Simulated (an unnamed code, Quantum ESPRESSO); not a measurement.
# Ballistic transmission: C2 in line between two Ga chains, part 3 of 4

How well does the junction conduct in the ballistic limit? It is: C2 in line between two Ga chains.

Quantum ESPRESSO 7.5; plane-wave DFT, PBEsol, GBRV ultrasoft pseudopotentials; cross-check by the unnamed code with PAW datasets.

So far. Step 2 (SCF with pw.x): The run needed 25 iterations to bring the estimated error under 1e-07 Ry; the largest force on any atom, held or free, is 1.21 eV/Å. Step 3 (Transmission with pwcond.x): At no point does T exceed the number of channels.

### 4. The open system, with nz1 = 1

Level of this step: transmission by pwcond, lead and junction from one cell; plane-wave DFT, PBEsol, GBRV ultrasoft pseudopotentials (Quantum ESPRESSO).

How much does a setting matter? One run is repeated with a change.

File cond.w.in:

```
&inputcond
  outdir = './out'
  prefixt = 'scf'
  tran_file = 'cond.w.dat'
  bdl = 0.6800000000
  bds = 3.7182400000
  ikind = 1
  ewind = 4.0
  epsproj = 1e-05
  nz1 = 1
  energy0 = 2.0
  denergy = -0.1
/
1
  0.00000000 0.00000000 1.00000000
41
```

Run with:

```bash
> OMP_NUM_THREADS=1 mpirun -n 2 pwcond.x -in cond.w.in > cond.w.out
```

The log of the run:

```text
[banner, memory and clock lines left out]
Program PWCOND v.7.5 starts
[citation notice left out]

[...]
./out/scf.save/

[...]
negative rho (up, down):  3.173E-04 0.000E+00
     Reading collected, re-writing distributed wavefunctions

===== INPUT FILE containing all the regions =====

     GEOMETRY:

     lattice parameter (alat)  =      14.1729  a.u.
     the volume                =   10585.6568 (a.u.)^3
     the cross section         =     200.8724 (a.u.)^2
     l of the unit cell        =       3.7182 (alat)
     number of atoms/cell      =           12
     number of atomic types    =            2

     crystal axes: (cart. coord. in units of alat)
               a(1) = (  1.0000  0.0000  0.0000 )
               a(2) = (  0.0000  1.0000  0.0000 )
               a(3) = (  0.0000  0.0000  3.7182 )

   Cartesian axes

     site n.     atom                  positions (alat units)
          1        Ga     tau(  1)=(  0.5000  0.5000  3.7182  )
          2        Ga     tau(  2)=(  0.5000  0.5000  0.3400  )
          3        Ga     tau(  3)=(  0.5000  0.5000  0.6800  )
          4        Ga     tau(  4)=(  0.5000  0.5000  1.0200  )
          5        Ga     tau(  5)=(  0.5000  0.5000  1.3600  )
          6        C      tau(  6)=(  0.5000  0.5000  1.6065  )
          7        C      tau(  7)=(  0.5000  0.5000  1.7718  )
          8        Ga     tau(  8)=(  0.5000  0.5000  2.0182  )
          9        Ga     tau(  9)=(  0.5000  0.5000  2.3582  )
         10        Ga     tau( 10)=(  0.5000  0.5000  2.6982  )
         11        Ga     tau( 11)=(  0.5000  0.5000  3.0382  )
         12        Ga     tau( 12)=(  0.5000  0.5000  3.3782  )

     nr1s                      =           54
     nr2s                      =           54
     nr3s                      =          200
     nr1sx                     =           54
     nr2sx                     =           54
     nr3sx                     =          200
     nr1                       =           60
     nr2                       =           60
     nr3                       =          225
     nr1x                      =           60
     nr2x                      =           60
     nr3x                      =          225

 _______________________________
  Radii of nonlocal spheres:

     type       ibeta     ang. mom.          radius (alat units)
       Ga         1         0                    0.1285
       Ga         2         0                    0.1285
       Ga         3         1                    0.1285
       Ga         4         1                    0.1285
       Ga         5         2                    0.1285
       Ga         6         2                    0.1285
       C          1         0                    0.0930
       C          2         0                    0.0930
       C          3         1                    0.0930
       C          4         1                    0.0930
----- General information -----

--- T calc. with identical leads (ikind=1) ---

     nrx                       =           54
     nry                       =           54
     nz1                       =            1

     energy0               =         2.0E+00
     denergy               =        -1.0E-01
     nenergy               =         41
     ecut2d                =         3.4E+01
     ewind                 =         4.0E+00
     epsproj               =         1.0E-05

     number of k_|| points=    1
                       cryst. coord.
        k(    1) = (   0.0000000   0.0000000), wk =   1.0000000
----- Information about left/right lead -----

     nocros                   =           18
     noins                    =           18
     norb                     =           54
     norbf                    =          178
     nrz                      =           37

      iorb      type   ibeta   ang. mom.   m       position (alat)
        1        1       1        0        1   taunew(   1)=(  0.5000  0.5000  0.0000)
        2        1       2        0        1   taunew(   2)=(  0.5000  0.5000  0.0000)
[...]
54        1       6        2        5   taunew(  54)=(  0.5000  0.5000  0.6800)
    k slab    z(k)  z(k+1)     crossing(iorb=1,norb)
    1   0.0000 0.0184 0.0184   111111111111111111000000000000000000000000000000000000
    2   0.0184 0.0368 0.0184   111111111111111111000000000000000000000000000000000000
[...]
37   0.6616 0.6800 0.0184   000000000000000000000000000000000000111111111111111111
----- Information about scattering region -----

     noins                    =          142
     norb                     =          178
     norbf                    =          178
     nrz                      =          163

      iorb      type   ibeta   ang. mom.   m       position (alat)
        1        1       1        0        1   taunew(   1)=(  0.5000  0.5000  0.0000)
        2        1       2        0        1   taunew(   2)=(  0.5000  0.5000  0.0000)
[...]
178        1       6        2        5   taunew( 178)=(  0.5000  0.5000  3.0382)
 ngper, shell number =          545          70
 ngper, n2d =          545         147
---  E-Ef =    2.0000000  k =    0.0000000   0.0000000
---  ie =          1  ik =          1
 Nchannels of the left tip =            3
 Right moving states:
   k1(2pi/a)   k2(2pi/a)   E-Ef (eV)
   0.2600121   0.0000132   2.0000000
  -0.3868546   0.0000078   2.0000000
  -0.3868546   0.0000078   2.0000000
 Left moving states:
   k1(2pi/a)   k2(2pi/a)   E-Ef (eV)
  -0.2600122   0.0000132   2.0000000
   0.3868547   0.0000078   2.0000000
   0.3868547   0.0000078   2.0000000

 to transmit
 Band j to band i transmissions and reflections:
    j         i     |T_ij|^2    |R_ij|^2

    1 -->     1     0.04380     0.95620
    1 -->     2     0.00000     0.00000
    1 -->     3     0.00000     0.00000
   Total T_j, R_j =    0.04380  0.95620

    2 -->     1     0.00000     0.00000
    2 -->     2     0.98139     0.01756
    2 -->     3     0.00000     0.00105
   Total T_j, R_j =    0.98139  0.01861

    3 -->     1     0.00000     0.00000
    3 -->     2     0.00000     0.00105
    3 -->     3     0.98139     0.01756
   Total T_j, R_j =    0.98139  0.01861

E-Ef(ev), T(x2 spins) =    2.0000000   4.0131493
---  E-Ef =    1.9000000  k =    0.0000000   0.0000000
---  ie =          2  ik =          1
 Nchannels of the left tip =            3
 Right moving states:
   k1(2pi/a)   k2(2pi/a)   E-Ef (eV)
   0.2533102   0.0000131   1.9000000
  -0.4013826   0.0000078   1.9000000
  -0.4013826   0.0000078   1.9000000
 Left moving states:
   k1(2pi/a)   k2(2pi/a)   E-Ef (eV)
  -0.2533103   0.0000131   1.9000000
   0.4013826   0.0000078   1.9000000
   0.4013826   0.0000078   1.9000000

 to transmit
 Band j to band i transmissions and reflections:
    j         i     |T_ij|^2    |R_ij|^2

    1 -->     1     0.04456     0.95544
    1 -->     2     0.00000     0.00000
    1 -->     3     0.00000     0.00000
   Total T_j, R_j =    0.04456  0.95544

    2 -->     1     0.00000     0.00000
    2 -->     2     0.98199     0.01734
    2 -->     3     0.00000     0.00067
   Total T_j, R_j =    0.98199  0.01801

    3 -->     1     0.00000     0.00000
    3 -->     2     0.00000     0.00067
    3 -->     3     0.98199     0.01734
   Total T_j, R_j =    0.98199  0.01801

E-Ef(ev), T(x2 spins) =    1.9000000   4.0170609
---  E-Ef =    1.8000000  k =    0.0000000   0.0000000
---  ie =          3  ik =          1
 Nchannels of the left tip =            3
 Right moving states:
   k1(2pi/a)   k2(2pi/a)   E-Ef (eV)
   0.2465784   0.0000131   1.8000000
  -0.4161930   0.0000077   1.8000000
  -0.4161930   0.0000077   1.8000000
 Left moving states:
   k1(2pi/a)   k2(2pi/a)   E-Ef (eV)
  -0.2465784   0.0000130   1.8000000
   0.4161931   0.0000077   1.8000000
   0.4161931   0.0000077   1.8000000

 to transmit
 Band j to band i transmissions and reflections:
    j         i     |T_ij|^2    |R_ij|^2

    1 -->     1     0.04526     0.95474
    1 -->     2     0.00000     0.00000
    1 -->     3     0.00000     0.00000
   Total T_j, R_j =    0.04526  0.95474

    2 -->     1     0.00000     0.00000
    2 -->     2     0.98185     0.01781
    2 -->     3     0.00000     0.00034
   Total T_j, R_j =    0.98185  0.01815

    3 -->     1     0.00000     0.00000
    3 -->     2     0.00000     0.00034
    3 -->     3     0.98185     0.01781
   Total T_j, R_j =    0.98185  0.01815

E-Ef(ev), T(x2 spins) =    1.8000000   4.0178951
[... further energies and points left out ...]
---  E-Ef =   -1.8000000  k =    0.0000000   0.0000000
---  ie =         39  ik =          1
 Nchannels of the left tip =            1
 Right moving states:
   k1(2pi/a)   k2(2pi/a)   E-Ef (eV)
  -0.0234057   0.0000105  -1.8000000
 Left moving states:
   k1(2pi/a)   k2(2pi/a)   E-Ef (eV)
   0.0234057   0.0000105  -1.8000000

 to transmit
 Band j to band i transmissions and reflections:
    j         i     |T_ij|^2    |R_ij|^2

    1 -->     1     0.07346     0.92654
   Total T_j, R_j =    0.07346  0.92654

E-Ef(ev), T(x2 spins) =   -1.8000000   0.1469113
---  E-Ef =   -1.9000000  k =    0.0000000   0.0000000
---  ie =         40  ik =          1
 Nchannels of the left tip =            1
 Right moving states:
   k1(2pi/a)   k2(2pi/a)   E-Ef (eV)
  -0.0320467   0.0000105  -1.9000000
 Left moving states:
   k1(2pi/a)   k2(2pi/a)   E-Ef (eV)
   0.0320467   0.0000105  -1.9000000

 to transmit
 Band j to band i transmissions and reflections:
    j         i     |T_ij|^2    |R_ij|^2

    1 -->     1     0.07245     0.92755
   Total T_j, R_j =    0.07245  0.92755

E-Ef(ev), T(x2 spins) =   -1.9000000   0.1448911
---  E-Ef =   -2.0000000  k =    0.0000000   0.0000000
---  ie =         41  ik =          1
 Nchannels of the left tip =            1
 Right moving states:
   k1(2pi/a)   k2(2pi/a)   E-Ef (eV)
  -0.0407365   0.0000104  -2.0000000
 Left moving states:
   k1(2pi/a)   k2(2pi/a)   E-Ef (eV)
   0.0407365   0.0000104  -2.0000000

 to transmit
 Band j to band i transmissions and reflections:
    j         i     |T_ij|^2    |R_ij|^2

    1 -->     1     0.07185     0.92815
   Total T_j, R_j =    0.07185  0.92815

E-Ef(ev), T(x2 spins) =   -2.0000000   0.1437044
   T_tot     2.00000      0.40131E+01
   T_tot     1.90000      0.40171E+01
   T_tot     1.80000      0.40179E+01
   T_tot     1.70000      0.40143E+01
   T_tot     1.60000      0.40043E+01
   T_tot     1.50000      0.39854E+01
   T_tot     1.40000      0.39510E+01
   T_tot     1.30000      0.37796E+01
   T_tot     1.20000      0.39623E+01
   T_tot     1.10000      0.39069E+01
   T_tot     1.00000      0.38725E+01
   T_tot     0.90000      0.38487E+01
   T_tot     0.80000      0.38324E+01
   T_tot     0.70000      0.38172E+01
   T_tot     0.60000      0.37942E+01
   T_tot     0.50000      0.37589E+01
   T_tot     0.40000      0.37196E+01
   T_tot     0.30000      0.37003E+01
   T_tot     0.20000      0.37314E+01
   T_tot     0.10000      0.38185E+01
   T_tot    -0.00000      0.38829E+01
   T_tot    -0.10000      0.36963E+01
   T_tot    -0.20000      0.29559E+01
   T_tot    -0.30000      0.12130E+00
   T_tot    -0.40000      0.12337E+00
   T_tot    -0.50000      0.12536E+00
   T_tot    -0.60000      0.12722E+00
   T_tot    -0.70000      0.12886E+00
   T_tot    -0.80000      0.13018E+00
   T_tot    -0.90000      0.13106E+00
   T_tot    -1.00000      0.13134E+00
   T_tot    -1.10000      0.13074E+00
   T_tot    -1.20000      0.12869E+00
   T_tot    -1.30000      0.12342E+00
   T_tot    -1.40000      0.10585E+00
   T_tot    -1.50000      0.00000E+00
   T_tot    -1.60000      0.14618E+00
   T_tot    -1.70000      0.15006E+00
   T_tot    -1.80000      0.14691E+00
   T_tot    -1.90000      0.14489E+00
   T_tot    -2.00000      0.14370E+00

[...]
```

The changed values were drawn from a wide range, not chosen for quality; the comparison shows what they did here together.

Beside the run it was changed from:

```tsv
quantity	this run	unchanged run	difference
transmission at the Fermi level, one spin	1.941	1.944	-0.0026
lead channels at the Fermi level, one spin	3	3	0
```

Over all energies T moves by up to 0.045, at -0.2 eV.

The physical values in this table move by up to 0.14 %.

[end of part 3 of 4]

[Logs are printed without paths, hosts, clocks, repeated set-up lines and the standing remarks that a program may print on its own settings, such as how far it seeks lower states.]

[Hosts, paths, dates, database ids (printed as entryN), source tags and the programs' standing remarks are cut or masked in the printed files.]

[Maps of the electrostatic potential energy from the unnamed code leave out the sawtooth potential of an applied field or a dipole correction, so their vacuum need not be flat; planar profiles and work functions include it.]
